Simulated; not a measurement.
## Stack of 2H-MoSSe under 2H-WSSe, shifted by two thirds of the diagonal in a perpendicular field

What dipole does a perpendicular field induce in the stack of 2H-MoSSe under 2H-WSSe, shifted by two thirds of the diagonal, and does the gap follow? A positive field points along +c.

Program: an electronic-structure code. Level of theory: plane-wave DFT, PBE-D3(BJ), built-in PAW. Results are calculated unless marked as measured.

## Step 1: The structure

The cell holds 6 atoms: 2 Se, 1 Mo, 2 S and 1 W. Its edges and angles: a = 3.250 Å, b = 3.250 Å, c = 51.048 Å, α = 90.0°, β = 90.0°, γ = 120.0°. Regions: layer 1: 2H-MoSSe, 3 atoms (1 Se, 1 Mo and 1 S); layer 2: 2H-WSSe, 3 atoms (1 Se, 1 W and 1 S). Vacuum lies along c.

## Step 2: Relaxing the slab

The starting cell is a guess, so the in-plane lattice and the atoms are relaxed first, with the slab cut off from its images along the normal.

The input, input.yaml:

```yaml
crystal:
  lattice:
    - [3.25, 0.0, 0.0]
    - [-1.625, 2.8145825623, 0.0]
    - [0.0, 0.0, 51.0478841844]
  atoms:
    - { symbol: Se, position: [0.3333333333, 0.6666666667, 0.4015837351] }
    - { symbol: Mo, position: [0.0, 0.0, 0.4370097962] }
    - { symbol: S, position: [0.3333333333, 0.6666666667, 0.4680521389] }
    - { symbol: Se, position: [0.0, 0.0, 0.5277999629] }
    - { symbol: W, position: [0.6666666667, 0.3333333333, 0.5652299164] }
    - { symbol: S, position: [0.0, 0.0, 0.5984162649] }
  periodic: [true, true, false]
kpoints:
  mp_grid: { grid: [12, 12, 1] }
hamiltonian:
  xc: pbe
  dispersion: d3bj
scf:
  occupations: { method: fermi_dirac, width: 0.05 }
  convergence: { dr2_threshold: 1.0e-09 }
relax:
  f_tol: 0.004
  max_steps: 90
  cell: {}
output:
  write_potential: true
  write_density: true
  volumetric_format: npy
```

Started as:

```bash
dft run input.yaml --threads 2 --pin off --max-ram 3072MiB --backend cpu --events-out ev --progress --plain --runs-dir out
```

Numbers of over 12 decimals in the logs are rounded to 6 here.

The program printed:

```text
Warning: relax.cell: scf.convergence.dr2_threshold = 1e-9 eV is looser than the 1.49284308522e-10 eV advised for a relaxation that steers and ends on the stress (1e-10 eV for each atom of the cell: 6, times the square of relax.cell.stress_2d_tol = 0.05 N/m over 20.0 Å (the atoms' height at the walk's start and 5 Å past either face), 2.494e-2 GPa, over a crystal's default 0.05). What an SCF threshold leaves in a stress goes as its square root, and in the free energy as the threshold itself, and one threshold admits the most on a small cell: [figures from the program's tests cut] Set scf.convergence.dr2_threshold to 1.49284308522e-10 eV or tighter. [rest of the remark cut]
Engine: dft, x86_64-unknown-linux-gnu
Pseudopotentials: kind: paw
Pseudopotential: Se, paw, valence charge 16, recommended cutoff 420 eV (normal), Se.paw
Pseudopotential: Mo, paw, valence charge 14, recommended cutoff 420 eV (normal), Mo.paw
Pseudopotential: S, paw, valence charge 6, recommended cutoff 420 eV (normal), S.paw
Pseudopotential: W, paw, valence charge 14, recommended cutoff 420 eV (normal), W.paw
Functional definition: PBE
  parameter kappa = 0.804
  parameter beta = 0.066725
  exchange = pbe_x(kappa = kappa, mu = beta*pi^2/3)
  correlation = pbe_c(beta = beta)
Crystal: 6 atoms, lattice volume = 466.955 Å³
Basis set: ecut = 420 eV, 9315 PW (Γ), exchange–correlation on 48×48×720 points (8 copies of the dense FFT grid, shifted against one another)
Bands: 44, of which v1, the nominal top of the filled ones, is band 36 counted from 1 (35 counted from 0)
Symmetry: 6 space group operations
Space group: P3m1 (ITA 156), of the structure as read, at distance tolerance 7.8e-5 Å
k-points: 19 of 144 (time reversal used)
Non-local potential: Se, projectors of the file, l = 0: 2, l = 1: 2, l = 2: 3, l = 3: 1
Non-local potential: Mo, projectors of the file, l = 0: 3, l = 1: 2, l = 2: 2, l = 3: 1
Non-local potential: S, projectors of the file, l = 0: 2, l = 1: 2, l = 2: 2
Non-local potential: W, projectors of the file, l = 0: 3, l = 1: 2, l = 2: 2, l = 3: 1
PAW form: soft (Blöchl's): semilocal exchange-correlation on the pseudo side does not see the compensation charge
PAW one-centre angular grid: Se, 590 points (default); XC on 64 Gauss nodes
PAW one-centre angular grid: Mo, 590 points (default); XC on 64 Gauss nodes
PAW one-centre angular grid: S, 110 points (default); XC on 64 Gauss nodes
PAW one-centre angular grid: W, 590 points (default); XC on 64 Gauss nodes
Initial density: superposition of atomic densities (neutral atoms: chi_scale 0, normalization atom), corrected by the library's trained network
Initial wavefunctions: pseudopotential atomic-orbital guess
Functional: x = pbe(κ = 0.804, μ = 0.219515), c = pbe(β = 0.066725)
SCF iter   1: F=—  HF=-28089.105797 eV  |F-HF|=—  |Δ(HF+E_count)|=         —  Δρ=3.45e-3  dr2=2.59e-1  ethr=1.77e-3  ⟨swp⟩=14.6  Hψ=5066  notcnv=0
preconditioner: auto → Resta (q_TF=auto, 1.998 Å⁻¹)  ε∞=2.8  [insulator: Δε(μ)=0.948 eV  Ē_g=7.662 eV  σ=0.050 eV  W_gap=1.00  n_scr=32 (ndim 8)  ℏωp=10.3 eV  f_vac=0.731  D(μ)=0.00/eV (n_scr^D=0)  ε∞_Penn≈2.8  vacuum switching on, ρ_ref=4.3e-3 e/Å³]
SCF iter   2: F=—  HF=-28089.124143 eV  |F-HF|=—  |Δ(HF+E_count)|=   1.83e-2  Δρ=3.87e-3  dr2=5.53e-1  ethr=3.59e-4  ⟨swp⟩=4.2  Hψ=1770  notcnv=0  defer=24
SCF iter   3: F=—  HF=-28089.083418 eV  |F-HF|=—  |Δ(HF+E_count)|=   4.07e-2  Δρ=1.47e-3  dr2=1.33e-2  ethr=3.59e-4  ⟨swp⟩=2.9  Hψ=1177  notcnv=0  defer=24
SCF iter   4: F=—  HF=-28089.085316 eV  |F-HF|=—  |Δ(HF+E_count)|=   1.90e-3  Δρ=6.22e-4  dr2=4.69e-3  ethr=1.85e-5  ⟨swp⟩=3.1  Hψ=1703  notcnv=0  defer=23
SCF iter   5: F=—  HF=-28089.085230 eV  |F-HF|=—  |Δ(HF+E_count)|=   8.66e-5  Δρ=3.11e-4  dr2=2.17e-3  ethr=6.51e-6  ⟨swp⟩=2.7  Hψ=1091  notcnv=0  defer=23
SCF iter   6: F=—  HF=-28089.085205 eV  |F-HF|=—  |Δ(HF+E_count)|=   2.51e-5  Δρ=1.93e-4  dr2=6.01e-4  ethr=3.01e-6  ⟨swp⟩=2.6  Hψ=1027  notcnv=0  defer=23
SCF iter   7: F=—  HF=-28089.085197 eV  |F-HF|=—  |Δ(HF+E_count)|=   8.04e-6  Δρ=8.22e-5  dr2=4.24e-5  ethr=8.35e-7  ⟨swp⟩=3.0  Hψ=1214  notcnv=0  defer=23
SCF iter   8: F=—  HF=-28089.085095 eV  |F-HF|=—  |Δ(HF+E_count)|=   1.02e-4  Δρ=3.92e-5  dr2=9.37e-6  ethr=5.88e-8  ⟨swp⟩=3.2  Hψ=1729  notcnv=0  defer=23
SCF iter   9: F=—  HF=-28089.085100 eV  |F-HF|=—  |Δ(HF+E_count)|=   5.33e-6  Δρ=3.10e-5  dr2=1.33e-5  ethr=1.30e-8  ⟨swp⟩=3.4  Hψ=1651  notcnv=0  defer=23
SCF iter  10: F=—  HF=-28089.085098 eV  |F-HF|=—  |Δ(HF+E_count)|=   2.63e-6  Δρ=5.19e-6  dr2=1.93e-7  ethr=1.30e-8  ⟨swp⟩=2.5  Hψ=1164  notcnv=0  defer=23
SCF iter  11: F=—  HF=-28089.084968 eV  |F-HF|=—  |Δ(HF+E_count)|=   1.30e-4  Δρ=3.56e-6  dr2=5.73e-8  ethr=2.69e-10  ⟨swp⟩=3.7  Hψ=1886  notcnv=0  defer=23
SCF iter  12: F=—  HF=-28089.084968 eV  |F-HF|=—  |Δ(HF+E_count)|=   9.76e-8  Δρ=1.01e-6  dr2=2.10e-8  ethr=7.96e-11  ⟨swp⟩=3.0  Hψ=1680  notcnv=0  defer=23
SCF iter  13: F=—  HF=-28089.084968 eV  |F-HF|=—  |Δ(HF+E_count)|=   6.86e-9  Δρ=3.61e-7  dr2=3.65e-9  ethr=2.91e-11  ⟨swp⟩=3.0  Hψ=1251  notcnv=0  defer=23
SCF iter  14: F=—  HF=-28089.084968 eV  |F-HF|=—  |Δ(HF+E_count)|=  9.24e-10  Δρ=3.58e-7  dr2=2.95e-9  ethr=1.39e-12  ⟨swp⟩=12.6  Hψ=6210  notcnv=0
SCF iter  15: F=-28089.084968 eV  HF=-28089.084968 eV  |F-HF|=1.46e-11  |Δ(HF+E_count)|=  4.95e-10  Δρ=1.61e-7  dr2=6.60e-10  ethr=1.39e-12  ⟨swp⟩=8.9  Hψ=5124  notcnv=0
SCF 1 converged in 15 iterations: F = -28089.084968 eV  dr2 = 6.60e-10
  greatest PAW one-centre occupation: 1.000 electrons in one spin orbital (limit 2), on the Se atom at site 0 (counted from 0), in its partial waves of l = 2
relax step   1: F+E_penalty+E_count = -28089.08496769 eV  Δ(F+E_penalty+E_count) = +0.000e0 eV  max|allowed force component| = 2.680e0 eV/Å  Δτ_max = 0.0000 Å  P = -10.723 N/m  Ω = 466.955 Å³  fix = [c, alpha, beta]  reactions: c +0.000 N/m  (15 SCF iters, accepted)
Crystal: 6 atoms, lattice volume = 461.692 Å³
Basis set: ecut = 420 eV, 9219 PW (Γ), exchange–correlation on 48×48×720 points (8 copies of the dense FFT grid, shifted against one another)
Initial density: handed on by an earlier stage of this run
Initial wavefunctions: those handed on with the density
iter 1 solved again at ethr=3.91e-4 eV; its pass at ethr=3.10e-3 eV (dr2=2.82e-1 eV) is discarded
SCF iter   1: F=—  HF=-28089.771325 eV  |F-HF|=—  |Δ(HF+E_count)|=         —  Δρ=5.84e-3  dr2=2.90e-1  ethr=3.91e-4  ⟨swp⟩=2.2  Hψ=5362  notcnv=0
[...]
SCF iter  12: F=—  HF=-28089.759744 eV  |F-HF|=—  |Δ(HF+E_count)|=   6.25e-8  Δρ=1.42e-6  dr2=2.92e-8  ethr=6.45e-11  ⟨swp⟩=3.2  Hψ=1842  notcnv=0  defer=23
SCF iter  13: F=—  HF=-28089.759744 eV  |F-HF|=—  |Δ(HF+E_count)|=   1.60e-8  Δρ=1.12e-6  dr2=4.81e-8  ethr=4.06e-11  ⟨swp⟩=3.4  Hψ=1574  notcnv=0  defer=23
SCF iter  14: F=—  HF=-28089.759744 eV  |F-HF|=—  |Δ(HF+E_count)|=  2.15e-10  Δρ=5.40e-7  dr2=8.98e-9  ethr=4.06e-11  ⟨swp⟩=2.3  Hψ=959  notcnv=0  defer=23
SCF iter  15: F=—  HF=-28089.759744 eV  |F-HF|=—  |Δ(HF+E_count)|=   1.02e-9  Δρ=2.79e-7  dr2=1.12e-9  ethr=1.25e-11  ⟨swp⟩=2.8  Hψ=1216  notcnv=0  defer=23
SCF iter  16: F=-28089.759744 eV  HF=-28089.759744 eV  |F-HF|=6.91e-11  |Δ(HF+E_count)|=  3.31e-10  Δρ=9.17e-8  dr2=7.09e-11  ethr=1.39e-12  ⟨swp⟩=11.9  Hψ=5748  notcnv=0
SCF 3 converged in 16 iterations: F = -28089.759744 eV  dr2 = 7.09e-11
relax step   3: F+E_penalty+E_count = -28089.75974392 eV  Δ(F+E_penalty+E_count) = -3.773e-2 eV  max|allowed force component| = 1.218e-1 eV/Å  Δτ_max = 0.1943 Å  P = +0.511 N/m  Ω = 455.950 Å³  energy of the carried Pulay correction = +3.596e-4 eV  fix = [c, alpha, beta]  reactions: c +0.000 N/m  (16 SCF iters, accepted)
[...]
relax step   4: F+E_penalty+E_count = -28089.76135822 eV  Δ(F+E_penalty+E_count) = -1.614e-3 eV  max|allowed force component| = 2.154e-2 eV/Å  Δτ_max = 0.0392 Å  P = -0.104 N/m  Ω = 458.196 Å³  energy of the carried Pulay correction = +2.855e-4 eV  fix = [c, alpha, beta]  reactions: c -0.000 N/m  (11 SCF iters, accepted)
[...]
relax step   5: F+E_penalty+E_count = -28089.76157871 eV  Δ(F+E_penalty+E_count) = -2.205e-4 eV  max|allowed force component| = 7.097e-3 eV/Å  Δτ_max = 0.0099 Å  P = +0.003 N/m  Ω = 457.922 Å³  energy of the carried Pulay correction = +2.945e-4 eV  fix = [c, alpha, beta]  reactions: c +0.000 N/m  (10 SCF iters, accepted)
[...]
relax step   6: F+E_penalty+E_count = -28089.76160662 eV  Δ(F+E_penalty+E_count) = -2.792e-5 eV  max|allowed force component| = 1.248e-3 eV/Å  Δτ_max = 0.0056 Å  P = -0.002 N/m  Ω = 457.970 Å³  energy of the carried Pulay correction = +2.929e-4 eV  fix = [c, alpha, beta]  reactions: c -0.000 N/m  (10 SCF iters, accepted)
Initial wavefunctions: pseudopotential atomic-orbital guess (no wavefunctions were taken with the density)
iter 1 solved again at ethr=8.77e-8 eV; its pass at ethr=3.10e-3 eV (dr2=6.31e-5 eV) is discarded
SCF iter   1: F=—  HF=-28089.761362 eV  |F-HF|=—  |Δ(HF+E_count)|=         —  Δρ=1.46e-5  dr2=1.42e-7  ethr=8.77e-8  ⟨swp⟩=6.7  Hψ=9749  notcnv=0
preconditioner: auto → Resta (q_TF=auto, 2.004 Å⁻¹)  ε∞=2.6  [insulator: Δε(μ)=0.693 eV  Ē_g=8.261 eV  σ=0.050 eV  W_gap=1.00  n_scr=32 (ndim 8)  ℏωp=10.4 eV  f_vac=0.742  D(μ)=0.00/eV (n_scr^D=0)  ε∞_Penn≈2.6  vacuum switching on, ρ_ref=4.9e-3 e/Å³]
SCF iter   2: F=—  HF=-28089.761271 eV  |F-HF|=—  |Δ(HF+E_count)|=   9.10e-5  Δρ=7.47e-6  dr2=3.71e-8  ethr=1.97e-10  ⟨swp⟩=4.7  Hψ=2498  notcnv=0
SCF iter   3: F=—  HF=-28089.761272 eV  |F-HF|=—  |Δ(HF+E_count)|=   2.76e-8  Δρ=1.41e-6  dr2=2.24e-8  ethr=5.15e-11  ⟨swp⟩=2.9  Hψ=1661  notcnv=0
SCF iter   4: F=—  HF=-28089.761272 eV  |F-HF|=—  |Δ(HF+E_count)|=  4.33e-10  Δρ=8.10e-7  dr2=1.56e-8  ethr=3.11e-11  ⟨swp⟩=3.0  Hψ=1386  notcnv=0
SCF iter   5: F=—  HF=-28089.761272 eV  |F-HF|=—  |Δ(HF+E_count)|=  4.62e-10  Δρ=3.74e-7  dr2=2.32e-9  ethr=2.17e-11  ⟨swp⟩=2.0  Hψ=1136  notcnv=0
SCF iter   6: F=-28089.761272 eV  HF=-28089.761272 eV  |F-HF|=1.16e-10  |Δ(HF+E_count)|=  8.73e-11  Δρ=1.33e-7  dr2=2.15e-10  ethr=1.39e-12  ⟨swp⟩=16.5  Hψ=6857  notcnv=0
SCF 7 converged in 6 iterations: F = -28089.761272 eV  dr2 = 2.15e-10
relax step   7: F+E_penalty+E_count = -28089.76127151 eV  Δ(F+E_penalty+E_count) = +3.351e-4 eV  max|allowed force component| = 1.305e-3 eV/Å  Δτ_max = 0.0000 Å  P = +0.002 N/m  Ω = 457.970 Å³  fix = [c, alpha, beta]  reactions: c +0.000 N/m  stress off target by 1.52e-3 N/m on what of the cell is left free  SCF on the basis re-selected at this cell (its energy is not comparable with the rows above)  (6 SCF iters)
basis re-selected at this cell: Δ(F+E_penalty+E_count) = +3.351e-4 eV, ΔP = +0.004 N/m vs the last step (what re-selecting the basis moved, of the pressure what is left beyond the Pulay correction that the steps carried, after the strain that the cell walked since its last selection, with what the two solves' SCF thresholds leave and, on support functions, any second-order correction that the steps lacked; it is no m [...]
WARN: The output density's exchange-correlation potential varies sharply where the density is thin. Do not read a vacuum level from v_tot or v_xc, or from such a field of the output density. On a cell that repeats whose density bears no net charge and no dipole along the vacuum's axis use v_es (v_loc + v_h of the components); under efield.dipole_correction with no amplitude use v_es + v_field, which holds any externa [...]
SCF converged after 6 iterations
Free energy (F): -28089.761272 eV
Harris-Foulkes:  -28089.761272 eV  (|F-HF|=1.16e-10)
Internal energy: -28089.761229 eV  (E = F + TS)
E sigma→0 (E₀):  -28089.761250 eV
Entropy (-TS):   -0.000043 eV (-0.007 meV/atom)
Fermi energy:    -4.661187 eV
--- Per-component energies (eV) ---
  E_band       = -2239.147191
  E_kinetic    = 1346.411116
  E_local      = -472124.943683  (includes V_loc(G=0)·N_el)
  E_nonlocal   = -990.785194
  E_hartree    = 235106.774032
  E_xc         = -855.347486
  E_vxc        = -842.171310  (∫ρ·V_xc dr)
  E_paw        = -16787.052839  (= ΣΔE_a)
  E_vpaw       = 158.792336  (= ΣTr[D̂ρ^β])
  E_aug_tail   = -0.001218  (compensation charges beyond the density's cutoff)
  E_ewald      = 226217.522166
  E_disp       = -2.338122  (pairwise vdW)
  E_smearing   = -0.000043  (= −TS)
  E_closure    = 0.000000  (closes the sum)
  Σ components = -28089.761272   (vs F -28089.761272, Δ=0.00e0)
--- Forces (eV/Å), atoms counted from 1 ---
  atom   1  Se     0.00000000    -0.00000000     0.00116139
  atom   2  Mo    -0.00000000    -0.00000000    -0.00025082
  atom   3  S      0.00000000    -0.00000000    -0.00104813
  atom   4  Se     0.00000000    -0.00000000    -0.00130484
  atom   5  W      0.00000000     0.00000000     0.00090167
  atom   6  S      0.00000000     0.00000000     0.00053903
  max |Σ_I F_I| component: 1.70e-6 eV/Å
--- 2D stress c σ (N/m, compression-positive) ---
        0.001521      -0.000000       0.000000
       -0.000000       0.001521       0.000000
        0.000000       0.000000       0.000000
  P = ½ c Tr σ = 0.0015 N/m
--- Band table (eV; the first three rows and the last of 19) ---
  k-point 0: bands = [... 32 lower, -6.2833, -6.2833, -5.7704, -4.9829, -3.0960, -3.0960, -2.7390, -2.7390, ... 4 higher]
  k-point 1: bands = [... 32 lower, -6.4396, -6.3953, -5.7502, -5.0997, -3.2526, -3.1018, -3.0218, -2.7912, ... 4 higher]
  k-point 2: bands = [... 32 lower, -6.7116, -6.5867, -6.0018, -5.4385, -3.7828, -3.3029, -3.2611, -2.6280, ... 4 higher]
  k-point 18: bands = [... 32 lower, -8.1384, -7.4181, -5.9560, -5.0523, -4.2896, -3.2621, -3.1673, -2.6647, ... 4 higher]
  the weakly bound empty levels are not read free of the cell's end (no_gap_told)
--- Relaxed structure (6 steps of the walk, 6 accepted, 1 SCFs on fresh bases) ---
  F+E_penalty+E_count = -28089.76127151 eV   max|allowed force component| = 1.305e-3 eV/Å   (the final SCF, on the basis selected at the relaxed cell)
  cell:  # Å, volume = 457.9701 Å³
    - [3.218581, 0, 0]
    - [-1.609290, 2.787373, 0]
    - [0, 0, 51.0478841844]
  atoms:
    - { symbol: Se, position: [0.333333, 0.666667, 0.406375] }
    - { symbol: Mo, position: [-1.2335811384544452e-17, -1.850371707924006e-17, 0.439828] }
    - { symbol: S, position: [0.333333, 0.666667, 0.469814] }
    - { symbol: Se, position: [-1.2335811384544449e-17, -1.850371707924006e-17, 0.528203] }
    - { symbol: W, position: [0.666667, 0.333333, 0.561815] }
    - { symbol: S, position: [-1.2335811384544452e-17, -1.850371707924006e-17, 0.592057] }
```

It took 5.9 min on 2 threads of Intel Xeon at 2.50GHz (Skylake/Cascade Lake), shared host; peak memory 0.89 GiB; 11 min of CPU time.

The steps of the relaxation:

```csv
step,energy less that of the first step (eV),largest force component (eV/Å),volume (Å³)
1,0.0000,2.6805,466.96
2,-0.6371,0.8468,461.69
3,-0.6748,0.1218,455.95
4,-0.6764,0.0215,458.20
5,-0.6766,0.0071,457.92
6,-0.6766,0.0012,457.97
7*,-0.6763,0.0013,457.97
```

Relaxation steps marked * repeat the geometry before them on a plane-wave basis chosen anew for their cell, so energy and pressure can jump there.

Forces are held to the 6 operations that the run works with; a distortion that breaks them can't arise in this run.

```csv
cell as run,before,after,change
a (Å),3.250,3.219,-1.0 %
b (Å),3.250,3.219,-1.0 %
```

The atoms that moved most (Å, along periodic axes as changes of fractional coordinates times the final cell, across vacuum about the mean position):

```csv
atom,dx,dy,dz,length
S6,0.000,0.000,-0.325,0.325
Se1,0.000,0.000,0.245,0.245
W5,0.000,0.000,-0.174,0.174
Mo2,0.000,0.000,0.144,0.144
S3,0.000,0.000,0.090,0.090
Se4,0.000,0.000,0.021,0.021
```

The relaxed structure:

```cif
data_structure
_symmetry_space_group_name_H-M 'P 1'
_symmetry_Int_Tables_number 1
_cell_length_a 3.2186
_cell_length_b 3.2186
_cell_length_c 51.0479
_cell_angle_alpha 90.000
_cell_angle_beta 90.000
_cell_angle_gamma 120.000
_cell_volume 457.97
loop_
_atom_site_label
_atom_site_type_symbol
_atom_site_fract_x
_atom_site_fract_y
_atom_site_fract_z
_atom_site_occupancy
Se1 Se 0.33333 0.66667 0.40638 1
Mo2 Mo 0.00000 0.00000 0.43983 1
S3 S 0.33333 0.66667 0.46981 1
Se4 Se 0.00000 0.00000 0.52820 1
W5 W 0.66667 0.33333 0.56181 1
S6 S 0.00000 0.00000 0.59206 1
```

The lattice constant a goes from 3.250 to 3.219 Å.

[end of part 1 of 2]

[Logs are printed without paths, hosts, clocks, repeated set-up lines and the standing remarks that a program may print on its own settings, such as how far it seeks lower states.]

[Hosts, paths, dates, database ids (printed as entryN), source tags and the programs' standing remarks are cut or masked in the printed files.]

[Maps of the electrostatic potential energy from the program leave out the sawtooth potential of an applied field or a dipole correction, so their vacuum need not be flat; planar profiles and work functions include it.]
